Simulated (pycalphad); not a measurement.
Phase fractions of Zn-19.5Al (at.%)

Source of the numbers: pycalphad with the COST 507 light-alloy database (1999); pressure 1 atm. The database dates from 1999; later assessments differ in places, in temperatures and in the compounds included. Phase fractions are per mole of atoms. Kinetics are ignored, which matters at the lower temperatures.

```
T (°C)  liquid    fcc  hcp (Zn)
------  ------  -----  --------
427      1.000      -         -
402      0.832  0.168         -
377          -  0.552     0.448
352          -  0.534     0.466
327          -  0.513     0.487
302          -  0.488     0.512
277          -  0.212     0.788
252          -  0.207     0.793
227          -  0.204     0.796
202          -  0.202     0.798
177          -  0.201     0.799
152          -  0.199     0.801
127          -  0.199     0.801
102          -  0.198     0.802
77           -  0.197     0.803
52           -  0.196     0.804
27           -  0.196     0.804
```
